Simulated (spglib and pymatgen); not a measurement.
ErMg₂ structure problem

Space group P6₃/mmc (No. 194); a = b = 5.9864 Å, c = 9.7421 Å, α = β = 90.00°, γ = 120.00°

```
atom  site  symmetry       x       y       z
----  ----  --------  ------  ------  ------
Er      4f       3m.  0.3333  0.6667  0.0656
Mg      6h       mm2  0.3420  0.1710  0.2500
Mg      2a      -3m.  0.0000  0.0000  0.0000
```

Q: List the spots of the zero-order Laue zone for the beam along [110].

A: one of each Friedel pair, out to 0.49 1/Å (kinematic intensities, thin crystal, no double diffraction; above 0.5 % of the strongest):

```csv
hkl,g (1/Å),d (Å),I (%)
1 -1 0,0.193,5.184,14
002,0.205,4.871,22
1 -1 1,0.218,4.577,6.8
1 -1 -1,0.218,4.577,6.8
1 -1 2,0.282,3.550,8.6
1 -1 -2,0.282,3.550,8.6
1 -1 3,0.363,2.752,100
1 -1 -3,0.363,2.752,100
2 -2 0,0.386,2.592,33
2 -2 1,0.399,2.505,51
2 -2 -1,0.399,2.505,51
004,0.411,2.436,25
1 -1 4,0.454,2.204,4.5
1 -1 -4,0.454,2.204,4.5
2 -2 3,0.494,2.026,14
2 -2 -3,0.494,2.026,14
```

Structure: Materials Project mp-30607, relaxed with DFT. By spglib and pymatgen, symprec 0.01 Å.
